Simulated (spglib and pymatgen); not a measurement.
## MgNiH3 in Pm-3m

Space group Pm-3m (No. 221); a = b = c = 3.314 Å, α = β = γ = 90.00°

```csv
atom,site,symmetry,x,y,z
Mg,1a,m-3m,0.0000,0.0000,0.0000
Ni,1b,m-3m,0.5000,0.5000,0.5000
H,3c,4/mm.m,0.0000,0.5000,0.5000
```

Task: Generate every atomic position in the conventional cell.

Result: 5 atoms, in fractional coordinates:

```json
[
 {"atom": "Mg", "x": "0.0000", "y": "0.0000", "z": "0.0000"},
 {"atom": "Ni", "x": "0.5000", "y": "0.5000", "z": "0.5000"},
 {"atom": "H", "x": "0.0000", "y": "0.5000", "z": "0.5000"},
 {"atom": "H", "x": "0.5000", "y": "0.0000", "z": "0.5000"},
 {"atom": "H", "x": "0.5000", "y": "0.5000", "z": "0.0000"}
]
```

Structure: Materials Project mp-1017629, relaxed with DFT. (spglib and pymatgen; tolerance 0.01 Å.)
